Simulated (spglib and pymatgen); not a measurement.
Simulated powder pattern, Cu Kα1, λ = 1.54056 Å (kinematic, ideal powder, no thermal factors, no anomalous dispersion; the 14 strongest lines at most, above 1 %, up to 2θ = 90°):

| 2θ (°) | I/Imax (%) |
|---|---|
| 15.93 | 65 |
| 20.63 | 100 |
| 21.35 | 36 |
| 26.18 | 12 |
| 32.18 | 19 |
| 35.70 | 12 |
| 38.54 | 15 |
| 38.95 | 12 |
| 40.52 | 11 |
| 41.98 | 14 |
| 45.17 | 14 |
| 46.60 | 9.1 |
| 49.84 | 12 |
| 53.86 | 9.3 |

### Question
To which candidate does the pattern belong?
A. Cu(NO3)2, Pmn2₁ (No. 31), a = 11.1167 Å, b = 5.0255 Å, c = 8.3167 Å, α = β = γ = 90.00°
B. CuWO4, P-1 (No. 2), a = 4.7331 Å, b = 4.9781 Å, c = 5.9260 Å, α = 87.07°, β = 83.25°, γ = 86.62°
C. CsNO3, Pa-3 (No. 205), a = b = c = 9.3043 Å, α = β = γ = 90.00°
D. AgNO3, Pbca (No. 61), a = 6.9021 Å, b = 7.2029 Å, c = 10.0138 Å, α = β = γ = 90.00°

### Answer
A, Cu(NO3)2, Pmn2₁ (No. 31), a = 11.1167 Å, b = 5.0255 Å, c = 8.3167 Å, α = β = γ = 90.00°

Other candidates: AgNO3, DFT-relaxed, Materials Project mp-638686; CsNO3, DFT-relaxed, Materials Project mp-1196533; CuWO4, DFT-relaxed, Materials Project mp-22773.

Structure: Materials Project mp-640926, relaxed with DFT. Worked out with spglib and pymatgen to 0.01 Å.
